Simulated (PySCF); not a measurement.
Gas-phase reaction: ZrCl₂(OH)₂ + 2 Cl = ZrCl₃OH + HCl + O

Computed with PySCF and rigid-rotor harmonic-oscillator thermochemistry at 1 bar. † marks an energy on the PBE0/def2-TZVP geometry and frequencies; other levels use their own. Open shells (unrestricted): Cl (multiplicity 2), O (multiplicity 3); the rest are closed-shell singlets. Spin-orbit splitting is ignored; it lowers the true energy and changes the entropy of Cl, O. B3LYP is the form with VWN-RPA correlation. Zr: scalar-relativistic def2 core potential, no spin-orbit coupling. ZrCl₂(OH)₂, ZrCl₃OH: computed as isolated molecules; such fragments, hydroxides, amides, oligomers or adducts are transient or little studied in the gas.

```json
[
 {"level": "B3LYP/def2-TZVP†", "ΔH°(298 K), kJ": "[?]"},
 {"level": "PBE/def2-SVP", "ΔH°(298 K), kJ": "55"},
 {"level": "PBE0/def2-SVP†", "ΔH°(298 K), kJ": "36"},
 {"level": "PBE0/def2-TZVP", "ΔH°(298 K), kJ": "27"},
 {"level": "r2SCAN/def2-TZVP†", "ΔH°(298 K), kJ": "[?]"}
]
```

### Question
What belongs in the gaps?

### Answer

- B3LYP/def2-TZVP†, ΔH°(298 K), kJ: 48
- r2SCAN/def2-TZVP†, ΔH°(298 K), kJ: 29
